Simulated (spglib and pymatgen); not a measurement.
The cell below is in an arbitrary setting: basis, origin, orientation and order of atoms are not standard.

```xyz
10
Lattice="0.0000 0.0000 14.9896 0.0000 2.7152 -4.9965 -2.3514 -1.3576 -4.9965" Properties=species:S:1:pos:R:3 pbc="T T T"
B     -1.7331    -0.1067     4.2525
B     -1.7331    -0.1067    -3.2422
O     -1.0388     1.0959     4.2525
O     -0.0760     2.4535     1.7543
O     -0.0760     0.0484     1.7542
O     -0.7703     1.2509     9.2491
O     -1.0388     1.4060    -0.7439
O     -0.3445    -0.1067    11.7474
Ti    -1.7331    -0.1067     0.5051
Ti    -1.7331    -0.1067     7.9999
```

Task: Determine the space group and list the independent atoms.

Result: Trigonal, point group -3m, Pearson symbol hR10; the primitive cell holds 10 atoms. Sites, in one of the equivalent choices of origin:

Space group R-3c, hexagonal axes (No. 167); a = b = 4.703 Å, c = 14.990 Å, α = β = 90.00°, γ = 120.00°

```csv
atom,site,symmetry,x,y,z
Ti,6b,-3.,0.0000,0.0000,0.0000
B,6a,32,0.0000,0.0000,0.2500
O,18e,.2,0.2953,0.2953,0.7500
```

Coordinates from mp-9716 of the Materials Project (computed, not measured). By spglib and pymatgen, symprec 0.01 Å.
